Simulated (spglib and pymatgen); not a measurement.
Simulated powder pattern, Fe Kα, λ = 1.93735 Å (kinematic, ideal powder, no thermal factors, no anomalous dispersion; the 14 strongest lines at most, above 1 %, up to 2θ = 90°):

```json
[
 {"2θ (°)": "20.46", "I/Imax (%)": "38"},
 {"2θ (°)": "27.92", "I/Imax (%)": "47"},
 {"2θ (°)": "37.00", "I/Imax (%)": "60"},
 {"2θ (°)": "40.76", "I/Imax (%)": "100"},
 {"2θ (°)": "42.64", "I/Imax (%)": "53"},
 {"2θ (°)": "53.32", "I/Imax (%)": "40"},
 {"2θ (°)": "56.88", "I/Imax (%)": "9.6"},
 {"2θ (°)": "57.71", "I/Imax (%)": "12"},
 {"2θ (°)": "59.66", "I/Imax (%)": "31"},
 {"2θ (°)": "61.26", "I/Imax (%)": "12"},
 {"2θ (°)": "69.22", "I/Imax (%)": "46"},
 {"2θ (°)": "76.65", "I/Imax (%)": "15"},
 {"2θ (°)": "78.77", "I/Imax (%)": "14"},
 {"2θ (°)": "84.12", "I/Imax (%)": "26"}
]
```

Q: Which structure gives this pattern?
A. CeSb2Au, P4/nmm, origin choice 1 (No. 129), a = b = 4.4439 Å, c = 10.2548 Å, α = β = γ = 90.00°
B. CeAlAu, Pnma (No. 62), a = 7.5741 Å, b = 4.5935 Å, c = 7.7248 Å, α = β = γ = 90.00°
C. CeAl3Au, I4mm (No. 107), a = b = 4.3177 Å, c = 10.9084 Å, α = β = γ = 90.00°
D. Ce(AlZn)2, I4/mmm (No. 139), a = b = 4.2013 Å, c = 10.9012 Å, α = β = γ = 90.00°

A: C, CeAl3Au, I4mm (No. 107), a = b = 4.3177 Å, c = 10.9084 Å, α = β = γ = 90.00°

Other candidates: CeAlAu, DFT-relaxed, Materials Project mp-1102423; CeSb2Au, DFT-relaxed, Materials Project mp-1079698; Ce(AlZn)2, DFT-relaxed, Materials Project mp-3286.

The structure is the DFT-relaxed one (GGA, GGA+U or r2SCAN) of Materials Project entry mp-1070063. Worked out with spglib and pymatgen to 0.01 Å.
